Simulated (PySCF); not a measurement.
Gas-phase reaction: (CH3)3Si + 2 C3H6 (propylene) = Si + 3 C3H7 (n-propyl)

Energies from PySCF (xtb for GFN2), thermal terms from the rigid-rotor harmonic-oscillator model, ideal gas at 1 bar. † marks an energy on the PBE0/def2-TZVP geometry and frequencies; other levels use their own. MP2 freezes the core. Open shells (unrestricted): (CH3)3Si (multiplicity 2), Si (multiplicity 3), C3H7 (n-propyl) (multiplicity 2); the rest are closed-shell singlets. GFN2 has no spin-polarisation term. Spin-orbit splitting is ignored; it lowers the true energy and changes the entropy of Si. (CH3)3Si: computed as isolated molecules; such fragments, hydroxides, amides, oligomers or adducts are transient or little studied in the gas. MP2 isn't extrapolated to the basis-set limit. Warning, point group unlike the PBE0 one: C3H7 (n-propyl) (GFN2-xTB).

```tsv
level	ΔH°(298 K), kJ
BLYP/def2-TZVP†	667
GFN2-xTB	711
MP2/def2-SVP†	___
MP2/def2-TZVPP†	___
PBE/def2-SVP	___
PBE/def2-TZVP†	678
r2SCAN/def2-TZVP†	649
```

### Question
What belongs in the gaps?

### Answer

- MP2/def2-SVP†, ΔH°(298 K), kJ: 640
- MP2/def2-TZVPP†, ΔH°(298 K), kJ: 700
- PBE/def2-SVP, ΔH°(298 K), kJ: 661
